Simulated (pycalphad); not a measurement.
## Effect of Al content in Cu-Al

CALPHAD calculation (pycalphad, COST 507 light-alloy database (1999)), 1 atm. The database dates from 1999; later assessments differ in places, in temperatures and in the compounds included. Phase fractions are per mole of atoms.

```tsv
alloy	liquidus (K)	first solid	solidus (K)	phases at 1000 K
Cu-8.62Al (at.%)	…	…	…	…
Cu-34.5Al (at.%)	1284	GAMMA_H	1232	GAMMA_D83 1.00
Cu-51.75Al (at.%)	1088	ALCU_EPSILON	869	LIQUID 0.51, ALCU_EPSILON 0.49
```

Task: Some entries are withheld; supply them.

Result: 
- Cu-8.62Al (at.%), liquidus (K): 1351
- Cu-8.62Al (at.%), first solid: FCC_A1
- Cu-8.62Al (at.%), solidus (K): 1349
- Cu-8.62Al (at.%), phases at 1000 K: FCC_A1 1.00

Database names, with the compositions (at.%) that they take in these runs: GAMMA_H: Cu 66 Al 33; GAMMA_D83: Cu 65 Al 34; ALCU_EPSILON: Cu 54-57 Al 43-46. FCC_A1 is fcc.
